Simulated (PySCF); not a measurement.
Gas-phase reaction: 2 ZrCl4.H2O + 2 HO2 + 2 ZrCl3OH → 4 ZrCl2(OH)2 + 3 Cl2

Computed with PySCF (xtb for GFN2) and rigid-rotor harmonic-oscillator thermochemistry at 1 bar. † marks an energy on the PBE0/def2-TZVP geometry and frequencies; other levels use their own. MP2 and CCSD(T) freeze the core. Open shells (unrestricted): HO2 (multiplicity 2); the rest are closed-shell singlets. GFN2 has no spin-polarisation term. Zr: scalar-relativistic def2 core potential, no spin-orbit coupling. Adducts (ZrCl4.H2O) have no counterpoise correction, and HF, PBE, BLYP, B3LYP and PBE0 lack dispersion. ZrCl4.H2O, ZrCl3OH, ZrCl2(OH)2: computed as isolated molecules; such fragments, hydroxides, amides, oligomers or adducts are transient or little studied in the gas. MP2 isn't extrapolated to the basis-set limit; its ΔH°(298 K) is -143.3 kJ in def2-SVP and -222.6 kJ in def2-TZVPP. CCSD(T) isn't extrapolated to the basis-set limit. The harmonic model lacks anharmonicity and excited electronic states, which grow with temperature; levels with a mode under 35 cm⁻¹ are left out. Soft modes under 120 cm⁻¹ make the harmonic entropy rough for ZrCl4.H2O, ZrCl3OH, ZrCl2(OH)2.

```
level               ΔE electronic, kJ  ΔH°(298 K), kJ  ΔS°(298 K), J/K  ΔG°(2000 K), kJ
------------------  -----------------  --------------  ---------------  ---------------
BLYP/def2-TZVP†                  -199            -218              126             -497
CCSD(T)/def2-SVP†                 -76             -95              126             -374
GFN2-xTB                          -83            -100              170             -470
MP2/def2-TZVPP†                  -204            -223              126             -502
PBE/def2-SVP                      -69             -82              114             -333
PBE/def2-TZVP†                   -157            -176              126             -455
PBE0/def2-SVP†                    -45             -63              126             -342
PBE0/def2-TZVP                   -141            -159              126             -438
r2SCAN/def2-TZVP†                -108            -126              126             -405
ωB97M-V/def2-TZVP†               -169            -187              126             -466
```
ΔH° is lowest at MP2/def2-TZVPP† and highest at PBE0/def2-SVP†. No reference value is set beside these.
